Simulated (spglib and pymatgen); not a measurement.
# K4NaCl5: one structure

Space group C2/m (No. 12); a = 14.4652 Å, b = 4.3471 Å, c = 10.6950 Å, α = 90.00°, β = 119.59°, γ = 90.00°

```tsv
atom	site	symmetry	x	y	z
K	4i	m	0.3959	0.0000	0.5996
K	4i	m	0.3035	0.5000	0.1930
Na	2a	2/m	0.0000	0.0000	0.0000
Cl	2c	2/m	0.5000	0.5000	0.5000
Cl	4i	m	0.4110	0.0000	0.0913
Cl	4i	m	0.1943	0.0000	0.2839
```

### Question
Which reflections appear in the electron diffraction pattern down [010]?

### Answer
one of each Friedel pair, out to 0.59 1/Å (kinematic intensities, thin crystal, no double diffraction; above 0.5 % of the strongest):

```json
[
 {"hkl": "201", "g (1/Å)": "0.232", "d (Å)": "4.314", "I (%)": "0.7"},
 {"hkl": "400", "g (1/Å)": "0.318", "d (Å)": "3.145", "I (%)": "0.6"},
 {"hkl": "4 0 -3", "g (1/Å)": "0.322", "d (Å)": "3.103", "I (%)": "1.0"},
 {"hkl": "003", "g (1/Å)": "0.323", "d (Å)": "3.100", "I (%)": "0.7"},
 {"hkl": "202", "g (1/Å)": "0.324", "d (Å)": "3.082", "I (%)": "100"},
 {"hkl": "2 0 -4", "g (1/Å)": "0.378", "d (Å)": "2.647", "I (%)": "0.9"},
 {"hkl": "4 0 -4", "g (1/Å)": "0.389", "d (Å)": "2.573", "I (%)": "1.2"},
 {"hkl": "6 0 -2", "g (1/Å)": "0.415", "d (Å)": "2.408", "I (%)": "1.7"},
 {"hkl": "6 0 -3", "g (1/Å)": "0.424", "d (Å)": "2.359", "I (%)": "3.7"},
 {"hkl": "6 0 -1", "g (1/Å)": "0.434", "d (Å)": "2.304", "I (%)": "1.6"},
 {"hkl": "6 0 -4", "g (1/Å)": "0.458", "d (Å)": "2.183", "I (%)": "52"},
 {"hkl": "4 0 -5", "g (1/Å)": "0.470", "d (Å)": "2.126", "I (%)": "4.4"},
 {"hkl": "6 0 -5", "g (1/Å)": "0.513", "d (Å)": "1.949", "I (%)": "0.8"},
 {"hkl": "4 0 -6", "g (1/Å)": "0.561", "d (Å)": "1.783", "I (%)": "33"},
 {"hkl": "8 0 -2", "g (1/Å)": "0.562", "d (Å)": "1.780", "I (%)": "34"},
 {"hkl": "8 0 -1", "g (1/Å)": "0.590", "d (Å)": "1.694", "I (%)": "1.2"}
]
```

Coordinates from mp-1223869 of the Materials Project (computed, not measured). Analysis: spglib and pymatgen, 0.01 Å.
